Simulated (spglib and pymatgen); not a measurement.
**Tl4HgI6: one structure**

Space group P4/mnc (No. 128); a = b = 9.616 Å, c = 9.513 Å, α = β = γ = 90.00°

```tsv
atom	site	symmetry	x	y	z
Tl	8g	..2	0.3496	0.1504	0.2500
Hg	2a	4/m..	0.0000	0.0000	0.0000
I	8h	m..	0.1405	0.3244	0.0000
I	4e	4..	0.0000	0.0000	0.2886
```

**Question.** List the spots of the zero-order Laue zone for the beam along [210].

**Answer.** one of each Friedel pair, out to 0.63 1/Å (kinematic intensities, thin crystal, no double diffraction; above 0.5 % of the strongest):

```json
[
 {"hkl": "002", "g (1/Å)": "0.210", "d (Å)": "4.757", "I (%)": "2.3"},
 {"hkl": "1 -2 2", "g (1/Å)": "0.313", "d (Å)": "3.190", "I (%)": "53"},
 {"hkl": "1 -2 -2", "g (1/Å)": "0.313", "d (Å)": "3.190", "I (%)": "53"},
 {"hkl": "1 -2 3", "g (1/Å)": "0.392", "d (Å)": "2.552", "I (%)": "3.3"},
 {"hkl": "1 -2 -3", "g (1/Å)": "0.392", "d (Å)": "2.552", "I (%)": "3.3"},
 {"hkl": "004", "g (1/Å)": "0.420", "d (Å)": "2.378", "I (%)": "100"},
 {"hkl": "2 -4 0", "g (1/Å)": "0.465", "d (Å)": "2.150", "I (%)": "22"},
 {"hkl": "2 -4 1", "g (1/Å)": "0.477", "d (Å)": "2.097", "I (%)": "1.1"},
 {"hkl": "2 -4 -1", "g (1/Å)": "0.477", "d (Å)": "2.097", "I (%)": "1.1"},
 {"hkl": "2 -4 3", "g (1/Å)": "0.562", "d (Å)": "1.780", "I (%)": "0.8"},
 {"hkl": "2 -4 -3", "g (1/Å)": "0.562", "d (Å)": "1.780", "I (%)": "0.8"},
 {"hkl": "1 -2 5", "g (1/Å)": "0.575", "d (Å)": "1.740", "I (%)": "0.7"},
 {"hkl": "1 -2 -5", "g (1/Å)": "0.575", "d (Å)": "1.740", "I (%)": "0.7"},
 {"hkl": "2 -4 4", "g (1/Å)": "0.627", "d (Å)": "1.595", "I (%)": "9.0"},
 {"hkl": "2 -4 -4", "g (1/Å)": "0.627", "d (Å)": "1.595", "I (%)": "9.0"}
]
```

Coordinates from mp-27375 of the Materials Project (computed, not measured). Worked out with spglib and pymatgen to 0.01 Å.
